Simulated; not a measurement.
Space group P6₃/mmc (No. 194); a = b = 3.3562 Å, c = 7.0071 Å, α = β = 90.00°, γ = 120.00°

```csv
atom,site,symmetry,x,y,z
Ta,2a,-3m.,0.0000,0.0000,0.0000
As,2c,-6m2,0.3333,0.6667,0.2500
```

All As atoms are moved by 0.15 Å along [100], the rest is kept.

Question: Give the symmetry of the changed crystal and its independent sites.

Answer: Orthorhombic, point group mm2 (order 4, from 24), Pearson symbol oS8. Sites in one of the equivalent settings:

Space group Ama2 (No. 40); a = 7.0071 Å, b = 5.8130 Å, c = 3.3562 Å, α = β = γ = 90.00°

```json
[
 {"atom": "Ta", "site": "4a", "symmetry": "..2", "x": "0.0000", "y": "0.0000", "z": "0.0000"},
 {"atom": "As", "site": "4b", "symmetry": "m..", "x": "0.2500", "y": "0.1667", "z": "0.5447"}
]
```

Cell and atoms are relaxed ones (HSE06, not spin-polarised, no dispersion term). The cell is a decorated prototype, which may or may not be a known phase. Analysis: spglib and pymatgen, 0.01 Å.
